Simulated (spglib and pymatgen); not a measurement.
Space group P-3m1 (No. 164); a = b = 7.7919 Å, c = 9.3207 Å, α = β = 90.00°, γ = 120.00°

```csv
atom,site,symmetry,x,y,z
Sb,2d,3m.,0.3333,0.6667,0.1868
Br,3e,.2/m.,0.0000,0.5000,0.0000
Br,6i,.m.,0.1740,0.3480,0.3292
```

All Sb atoms are moved by 0.15 Å along [111], the rest is kept.

What space group results, and how do the sites split?

Triclinic, point group 1 (order 1, from 12), Pearson symbol aP11. Sites in one of the equivalent settings:

Space group P1 (No. 1); a = b = 7.792 Å, c = 9.321 Å, α = β = 90.00°, γ = 120.00°

```
atom  site  symmetry       x       y       z
----  ----  --------  ------  ------  ------
Sb      1a         1  0.3457  0.6790  0.1992
Sb      1a         1  0.6790  0.3457  0.8255
Br      1a         1  0.0000  0.5000  0.0000
Br      1a         1  0.5000  0.5000  0.0000
Br      1a         1  0.5000  0.0000  0.0000
Br      1a         1  0.1740  0.8260  0.3292
Br      1a         1  0.8260  0.1740  0.6708
Br      1a         1  0.1740  0.3480  0.3292
Br      1a         1  0.8260  0.6520  0.6708
Br      1a         1  0.6520  0.8260  0.3292
Br      1a         1  0.3480  0.1740  0.6708
```

Structure: Materials Project mp-1103073, relaxed with DFT. Analysis: spglib and pymatgen, 0.01 Å.
